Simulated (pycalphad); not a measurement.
CALPHAD calculation (pycalphad, COST 507 light-alloy database (1999)), 1 atm. These are 1990s assessments: newer ones move some temperatures and phases. Phase fractions are per mole of atoms.

Give the equilibrium state of Al-91.5Sn (at.%) at 375 K.

bct (Sn), fraction 0.916, with 99.87 Sn at.%; fcc, fraction 0.084, with <0.01 Sn at.%.

Give the equilibrium state of Al-91.5Sn (at.%) at 575 K.

liquid, fraction 0.959, with 95.4 Sn at.%; fcc, fraction 0.041, with 0.01 Sn at.%.
